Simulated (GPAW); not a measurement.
GPAW 25.7.0, DFT, PBE, atomic orbitals dzp, PAW datasets of gpaw-data 1.0.1: SnPS3 (from the phase in space group 12, mp-1080140) (P2S6Sn2), 10 atoms. Basis and mesh were picked for this test and aren't claimed converged.

| Quantity | Value |
|---|---|
| cell | 6.76, 6.76, 7.20 Å; 98.9, 98.9, 120.1° |
| task | scf |
| mode.name | lcao |
| h | 0.2 Å |
| basis | dzp |
| xc | PBE |
| k mesh | 4×4×4 |
| kpts.gamma | true |
| occupations.name | fermi-dirac |
| occupations.width | 0.02 eV |
| convergence.density (electrons an electron) | 1e-05 |
| maxiter | 150 |
| parallel.kpt | 2 |
| parallel.band | 1 |
| parallel.domain | 1 |
| parallel.sl_auto | false |
| parallel.augment_grids | true |
| mixer.method | separate (default) |
| convergence.energy (eV an electron) | 0.0005 (default) |
| k-points after symmetry | 24 |
| bands | 49 |
| electrons | 74 |
| coarse grid | 28*28*36 |
| symmetry operations | 4 |

One run each.

All on 2 ranks. Base settings, kept where nothing else is said: mixer.beta = 0.05 (default), mixer.nmaxold = 5 (default), mixer.weight = 50 (default), mixer.backend = pulay (default). The settings tried:
- mixer.beta = 0.4, mixer.nmaxold = 8, mixer.weight = 1
- mixer.nmaxold = 16, mixer.weight = 100
- mixer.beta = 0.2, mixer.backend = broyden
- mixer.beta = 0.02, mixer.weight = 100
- the base settings
- mixer.beta = 0.1, mixer.nmaxold = 10
- mixer.beta = 0.3, mixer.nmaxold = 3, mixer.weight = 1
- mixer.beta = 0.2, mixer.nmaxold = 8, mixer.weight = 10
- mixer.beta = 0.1, mixer.nmaxold = 3, mixer.weight = 1
- mixer.backend = fft
- mixer.beta = 0.6, mixer.nmaxold = 8, mixer.weight = 1
- mixer.beta = 0.1, mixer.nmaxold = 1
- mixer.beta = 0.1

Task: Name the extremes by SCF iterations: fewest, most, and any that don't converge.

Result: Fewest SCF iterations, with those close behind: mixer.beta = 0.6, mixer.nmaxold = 8, mixer.weight = 1 (10); mixer.beta = 0.4, mixer.nmaxold = 8, mixer.weight = 1 (10); mixer.beta = 0.2, mixer.nmaxold = 8, mixer.weight = 10 (12); mixer.beta = 0.3, mixer.nmaxold = 3, mixer.weight = 1 (13); mixer.beta = 0.1, mixer.nmaxold = 10 (13). Most among those that reach the base run's result: mixer.beta = 0.1, mixer.nmaxold = 1 (83). All converged.

```tsv
setting	SCF iterations	end
mixer.beta = 0.6, mixer.nmaxold = 8, mixer.weight = 1	10	converged
mixer.beta = 0.4, mixer.nmaxold = 8, mixer.weight = 1	10	converged
mixer.beta = 0.2, mixer.nmaxold = 8, mixer.weight = 10	12	converged
mixer.beta = 0.3, mixer.nmaxold = 3, mixer.weight = 1	13	converged
mixer.beta = 0.1, mixer.nmaxold = 10	13	converged
mixer.beta = 0.2, mixer.backend = broyden	14	converged
mixer.nmaxold = 16, mixer.weight = 100	15	converged
mixer.beta = 0.1	17	converged
mixer.beta = 0.1, mixer.nmaxold = 3, mixer.weight = 1	19	converged
the base settings	20	converged
mixer.backend = fft	22	converged
mixer.beta = 0.02, mixer.weight = 100	27	converged
mixer.beta = 0.1, mixer.nmaxold = 1	83	converged
```
